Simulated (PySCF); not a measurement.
Gas-phase reaction: C2F4 + 2 C2H5 = 2 CH2CF2 + 2 CH3

Computed with PySCF and rigid-rotor harmonic-oscillator thermochemistry at 1 bar. S°(298 K) at PBE0/def2-TZVP differs from the NASA 1993 table for C2H5 (+9 J/mol/K); whether the harmonic model or the table's entry is off was not settled. † marks an energy on the PBE0/def2-TZVP geometry and frequencies; other levels use their own. MP2 freezes the core. 6-31G* has spherical d functions here. Open shells (unrestricted): C2H5 (multiplicity 2), CH3 (multiplicity 2); the rest are closed-shell singlets. B3LYP is the form with VWN-RPA correlation. MP2 isn't extrapolated to the basis-set limit; its ΔH°(298 K) is 30.5 kJ in def2-SVP and 18.9 kJ in def2-TZVPP. The harmonic model lacks anharmonicity and excited electronic states, which grow with temperature; levels with a mode under 35 cm⁻¹ are left out. Internal rotation in C2H5 is treated as a harmonic vibration of one conformer, which makes the entropy rough.

```csv
level,"ΔE electronic, kJ","ΔH°(298 K), kJ","ΔS°(298 K), J/K","ΔG°(2000 K), kJ"
B3LYP/6-31G*,57,41,109,-173
HF/6-31G*,32,13,120,-225
MP2/def2-SVP†,46,31,107,-179
PBE/def2-TZVP†,56,40,107,-169
PBE0/def2-SVP†,76,60,107,-149
r2SCAN/def2-TZVP†,47,31,107,-178
ωB97M-V/def2-TZVP†,45,29,107,-180
ωB97X-V/def2-TZVP†,57,41,107,-168
```
ΔH° is lowest at HF/6-31G* and highest at PBE0/def2-SVP†. No reference value is set beside these.
